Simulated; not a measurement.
Relaxation of [GeH3(tBu)]+ (ligands placed rigidly round Ge1: trigonal monopyramidal). Method: PBE0/def2-TZVP, unrestricted as run.

Input for the program:
```yaml
crystal:
  periodic: [false, false, false]
  atoms:
    - { symbol: Ge, position_ang: [0.0006, -0.0025, -1.9565] }
    - { symbol: C, position_ang: [0.0006, -0.0025, 0.0483] }
    - { symbol: C, position_ang: [0.6559, 1.2801, 0.5496] }
    - { symbol: C, position_ang: [0.7822, -1.2098, 0.5548] }
    - { symbol: C, position_ang: [-1.4371, -0.0703, 0.5523] }
    - { symbol: H, position_ang: [1.4974, -0.0025, -1.9565] }
    - { symbol: H, position_ang: [-0.7502, 1.2979, -1.9565] }
    - { symbol: H, position_ang: [-0.7488, -1.3005, -1.9565] }
    - { symbol: H, position_ang: [0.6737, 1.3004, 1.6413] }
    - { symbol: H, position_ang: [1.6819, 1.3536, 0.191] }
    - { symbol: H, position_ang: [0.1047, 2.1531, 0.2018] }
    - { symbol: H, position_ang: [1.8143, -1.1719, 0.2068] }
    - { symbol: H, position_ang: [0.3333, -2.1372, 0.1968] }
    - { symbol: H, position_ang: [0.7903, -1.2323, 1.6446] }
    - { symbol: H, position_ang: [-1.9211, -0.9903, 0.2212] }
    - { symbol: H, position_ang: [-2.0145, 0.7769, 0.1751] }
    - { symbol: H, position_ang: [-1.4631, -0.0421, 1.6424] }
basis:
  gaussian: { orbitals: def2-TZVP }
hamiltonian:
  xc: pbe0
total_charge: 1
magnetization:
  spin_polarized: true
  initial_magnetization: 1
relax:
  f_tol: 0.004
  max_steps: 150
  escape_saddle: false
```

Output:

```
[...]
mean field evaluation 8: about -60841.2116 eV, gradient 4.4e-1 eV
mean field evaluation 16: about -60841.4602 eV, gradient 1.6e-3 eV
mean field -60841.46021896 eV, -2235.8824232238 hartree, gradient 6.0e-5 eV, S^2 0.753413; 0 other end points of the search recorded, 0 dependent functions left out
the calculation of the forces begins
reference -60841.46025224 eV, -2235.8824244469 hartree; 34, 33 occupied and 210, 211 virtual orbitals, 1649 factors
relax step   1: F+E_penalty+E_count = -60841.46021896 eV  Δ(F+E_penalty+E_count) = +0.000e0 eV  max|allowed force component| = 6.693e0 eV/Å  Δτ_max = 0.0000 Å  (37 SCF iters, accepted)
these checks for a lower state are left out or cut short: starts, cluster_reference, orbital_swaps, neighbouring_geometries, increment
integrals: 0.22 GiB planned
1649 factors; their error is unknown
mean field: 2.47 GiB planned
mean field -60842.30508954 eV, -2235.9134716448 hartree, gradient 6.6e-5 eV, S^2 0.753094; 0 other end points of the search recorded, 0 dependent functions left out
the calculation of the forces begins
reference -60842.30512317 eV, -2235.9134728808 hartree; 34, 33 occupied and 210, 211 virtual orbitals, 1649 factors
relax step   2: F+E_penalty+E_count = -60842.30508954 eV  Δ(F+E_penalty+E_count) = -8.449e-1 eV  max|allowed force component| = 1.325e0 eV/Å  Δτ_max = 0.1946 Å  (33 SCF iters, accepted)
these checks for a lower state are left out or cut short: starts, cluster_reference, orbital_swaps, neighbouring_geometries, increment
integrals: 0.22 GiB planned
1649 factors; their error is unknown
mean field: 2.46 GiB planned
mean field evaluation 32: about -60842.4388 eV, gradient 3.8e-1 eV
mean field -60842.43930569 eV, -2235.9184039976 hartree, gradient 2.5e-5 eV, S^2 0.752903; 0 other end points of the search recorded, 0 dependent functions left out
the calculation of the forces begins
reference -60842.43933969 eV, -2235.9184052469 hartree; 34, 33 occupied and 210, 211 virtual orbitals, 1649 factors
relax step   3: F+E_penalty+E_count = -60842.43930569 eV  Δ(F+E_penalty+E_count) = -1.342e-1 eV  max|allowed force component| = 7.167e-1 eV/Å  Δτ_max = 0.1699 Å  (34 SCF iters, accepted)
these checks for a lower state are left out or cut short: starts, cluster_reference, orbital_swaps, neighbouring_geometries, increment
integrals: 0.22 GiB planned
1649 factors; their error is unknown
mean field: 2.46 GiB planned
mean field -60842.48723957 eV, -2235.9201655353 hartree, gradient 7.2e-6 eV, S^2 0.752971; 0 other end points of the search recorded, 0 dependent functions left out
the calculation of the forces begins
reference -60842.48727348 eV, -2235.9201667814 hartree; 34, 33 occupied and 210, 211 virtual orbitals, 1649 factors
relax step   4: F+E_penalty+E_count = -60842.48723957 eV  Δ(F+E_penalty+E_count) = -4.793e-2 eV  max|allowed force component| = 9.707e-2 eV/Å  Δτ_max = 0.0795 Å  (34 SCF iters, accepted)
these checks for a lower state are left out or cut short: starts, cluster_reference, orbital_swaps, neighbouring_geometries, increment
integrals: 0.22 GiB planned
1649 factors; their error is unknown
mean field: 2.46 GiB planned
mean field -60842.49017381 eV, -2235.9202733666 hartree, gradient 1.1e-5 eV, S^2 0.752941; 0 other end points of the search recorded, 0 dependent functions left out
the calculation of the forces begins
reference -60842.49020781 eV, -2235.9202746158 hartree; 34, 33 occupied and 210, 211 virtual orbitals, 1649 factors
relax step   5: F+E_penalty+E_count = -60842.49017381 eV  Δ(F+E_penalty+E_count) = -2.934e-3 eV  max|allowed force component| = 7.544e-2 eV/Å  Δτ_max = 0.0222 Å  (34 SCF iters, accepted)
these checks for a lower state are left out or cut short: starts, cluster_reference, orbital_swaps, neighbouring_geometries, increment
integrals: 0.22 GiB planned
1649 factors; their error is unknown
mean field: 2.46 GiB planned
mean field -60842.49049256 eV, -2235.9202850803 hartree, gradient 1.1e-5 eV, S^2 0.752937; 0 other end points of the search recorded, 0 dependent functions left out
the calculation of the forces begins
reference -60842.49052656 eV, -2235.9202863299 hartree; 34, 33 occupied and 210, 211 virtual orbitals, 1649 factors
relax step   6: F+E_penalty+E_count = -60842.49049256 eV  Δ(F+E_penalty+E_count) = -3.187e-4 eV  max|allowed force component| = 5.121e-3 eV/Å  Δτ_max = 0.0163 Å  (34 SCF iters, accepted)
these checks for a lower state are left out or cut short: starts, cluster_reference, orbital_swaps, neighbouring_geometries, increment
integrals: 0.22 GiB planned
1649 factors; their error is unknown
mean field: 2.46 GiB planned
mean field evaluation 64: about -60842.4906 eV, gradient 1.1e-5 eV
mean field -60842.49057342 eV, -2235.9202880518 hartree, gradient 1.1e-5 eV, S^2 0.752938; 0 other end points of the search recorded, 0 dependent functions left out
the calculation of the forces begins
reference -60842.49060742 eV, -2235.9202893015 hartree; 34, 33 occupied and 210, 211 virtual orbitals, 1649 factors
relax step   7: F+E_penalty+E_count = -60842.49057342 eV  Δ(F+E_penalty+E_count) = -8.086e-5 eV  max|allowed force component| = 4.740e-3 eV/Å  Δτ_max = 0.0147 Å  (34 SCF iters, accepted)
these checks for a lower state are left out or cut short: starts, cluster_reference, orbital_swaps, neighbouring_geometries, increment
integrals: 0.22 GiB planned
1649 factors; their error is unknown
mean field: 2.47 GiB planned
mean field -60842.49060856 eV, -2235.9202893433 hartree, gradient 1.1e-5 eV, S^2 0.752938; 0 other end points of the search recorded, 0 dependent functions left out
the calculation of the forces begins
reference -60842.49064257 eV, -2235.9202905930 hartree; 34, 33 occupied and 210, 211 virtual orbitals, 1649 factors
relax step   8: F+E_penalty+E_count = -60842.49060856 eV  Δ(F+E_penalty+E_count) = -3.514e-5 eV  max|allowed force component| = 6.055e-3 eV/Å  Δτ_max = 0.0140 Å  (34 SCF iters, accepted)
these checks for a lower state are left out or cut short: starts, cluster_reference, orbital_swaps, neighbouring_geometries, increment
integrals: 0.22 GiB planned
1649 factors; their error is unknown
mean field: 2.47 GiB planned
mean field -60842.49061054 eV, -2235.9202894160 hartree, gradient 1.7e-5 eV, S^2 0.752936; 0 other end points of the search recorded, 0 dependent functions left out
the calculation of the forces begins
reference -60842.49064455 eV, -2235.9202906658 hartree; 34, 33 occupied and 210, 211 virtual orbitals, 1649 factors
relax step   9: F+E_penalty+E_count = -60842.49061054 eV  Δ(F+E_penalty+E_count) = -1.979e-6 eV  max|allowed force component| = 3.420e-3 eV/Å  Δτ_max = 0.0044 Å  (26 SCF iters, accepted)
integrals: 0.22 GiB planned
1649 factors; their error is unknown
mean field: 2.47 GiB planned
mean field evaluation 96: about -60842.4906 eV, gradient 5.3e-3 eV
mean field -60842.49061054 eV, -2235.9202894160 hartree, gradient 2.3e-5 eV, S^2 0.752936; 1 other end points of the search recorded, 0 dependent functions left out
the calculation of the forces begins
reference -60842.49064455 eV, -2235.9202906658 hartree; 34, 33 occupied and 210, 211 virtual orbitals, 1649 factors
Total energy: -60842.49064455 eV, -2235.9202906658 hartree
Atom 0 at     0.000018    -0.004381    -1.957003 Å, force     0.000153    -0.000630    -0.003291 eV/Å
Atom 1 at     0.000016     0.000811     0.344300 Å, force     0.000011    -0.000040    -0.003420 eV/Å
Atom 2 at     0.679823     1.305698     0.597265 Å, force     0.001116     0.000658     0.001689 eV/Å
Atom 3 at     0.789661    -1.239485     0.603171 Å, force    -0.000085    -0.001183     0.001507 eV/Å
Atom 4 at    -1.469466    -0.062004     0.600351 Å, force    -0.001107     0.000437     0.001690 eV/Å
Atom 5 at     1.499198     0.060720    -2.225806 Å, force     0.000722     0.000092     0.001909 eV/Å
Atom 6 at    -0.806640     1.260257    -2.229101 Å, force    -0.000153     0.000691     0.002313 eV/Å
Atom 7 at    -0.692434    -1.336333    -2.222427 Å, force    -0.000601    -0.000507     0.001792 eV/Å
Atom 8 at     0.740613     1.422051     1.692326 Å, force    -0.000525     0.000167    -0.000618 eV/Å
Atom 9 at     1.706682     1.336865     0.229785 Å, force    -0.000528    -0.000169    -0.000345 eV/Å
Atom 10 at     0.116975     2.165037     0.229664 Å, force     0.000026    -0.000110    -0.000324 eV/Å
Atom 11 at     1.816171    -1.182870     0.237851 Å, force    -0.000237     0.000110    -0.000402 eV/Å
Atom 12 at     0.304238    -2.145613     0.237451 Å, force     0.000085     0.000639    -0.000396 eV/Å
Atom 13 at     0.857379    -1.346789     1.698746 Å, force     0.000331     0.000532    -0.000668 eV/Å
Atom 14 at    -1.933147    -0.980077     0.236287 Å, force     0.000192     0.000152    -0.000295 eV/Å
Atom 15 at    -2.010547     0.810688     0.231457 Å, force     0.000438    -0.000426    -0.000396 eV/Å
Atom 16 at    -1.598438    -0.064475     1.695684 Å, force     0.000161    -0.000413    -0.000745 eV/Å
Dipole moment:    -0.000032     0.000700     0.289996 e Å
```

Vibrations at the relaxed geometry, end of the output:

```
Atom 10 at     0.116975     2.165037     0.229664 Å, force     0.000025    -0.000094    -0.000332 eV/Å
Atom 11 at     1.816171    -1.182870     0.237851 Å, force    -0.000236     0.000100    -0.000402 eV/Å
Atom 12 at     0.304238    -2.145613     0.237451 Å, force     0.000069     0.000678    -0.000408 eV/Å
Atom 13 at     0.857379    -1.346789     1.698746 Å, force     0.000332     0.000533    -0.000673 eV/Å
Atom 14 at    -1.933147    -0.980077     0.236287 Å, force     0.000155     0.000143    -0.000285 eV/Å
Atom 15 at    -2.010547     0.810688     0.231457 Å, force     0.000443    -0.000426    -0.000389 eV/Å
Atom 16 at    -1.598438    -0.064475     1.695684 Å, force     0.000160    -0.000412    -0.000745 eV/Å
Dipole moment:    -0.000031     0.000700     0.289996 e Å
Vibrations: 111.25 158.64 158.88 183.97 194.98 230.53 230.80 379.12 379.19 455.54 455.64 462.54 769.18 788.35 847.02 847.21 859.59 859.80 967.35 1005.94 1006.04 1143.99 1277.08 1277.12 1362.72 1362.99 1393.02 1407.56 1448.57 1448.69 1466.97 1467.10 1498.70 2192.35 2239.63 2239.64 2980.25 2980.29 2995.86 3097.66 3097.68 3101.23 3153.55 3157.47 3157.51 cm⁻¹, zero-point energy 3.862057 eV
```

Outcome: the intended bonds are there, in a shape that is four-coordinate with largest angles of 117° and 117°; minimum. <S²> = 0.75. Bonds are judged by distance (1.2 times the sum of covalent radii, 1.32 for bridging hydrogen, 1.5 where pieces are held stiffly; atoms across a flat four-ring of two O, N, S or halogen bridges, and doubly bridged s-block atoms, are not joined).
